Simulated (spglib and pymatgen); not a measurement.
Na3AlF6 structure problem

```
CELL_PARAMETERS angstrom
      2.76132     1.59425     4.41866
     -2.76132     1.59425     4.41866
      0.00000    -3.18850     4.41866
ATOMIC_POSITIONS crystal
  Na 0.00000 0.00000 0.00000
  Na 0.73162 0.73162 0.73162
  Na 0.26838 0.26838 0.26838
  Al 0.50000 0.50000 0.50000
  F  0.70687 0.17902 0.37625
  F  0.29313 0.82098 0.62375
  F  0.37625 0.70687 0.17902
  F  0.62375 0.29313 0.82098
  F  0.17902 0.37625 0.70687
  F  0.82098 0.62375 0.29313
```

Give the reciprocal lattice vectors (with 2π) and the volume of the Brillouin zone.

rows in 1/Å:
```
 1.1377   0.6569   0.4740
-1.1377   0.6569   0.4740
 0.0000  -1.3137   0.4740
```

Zone volume 2.125 Å⁻³.

Reduce the Γ-centred 10×10×10 Monkhorst–Pack mesh by symmetry and time reversal: how many points are left?

172 of 1000.

Coordinates from mp-676512 of the Materials Project (computed, not measured). Analysis: spglib and pymatgen, 0.01 Å.
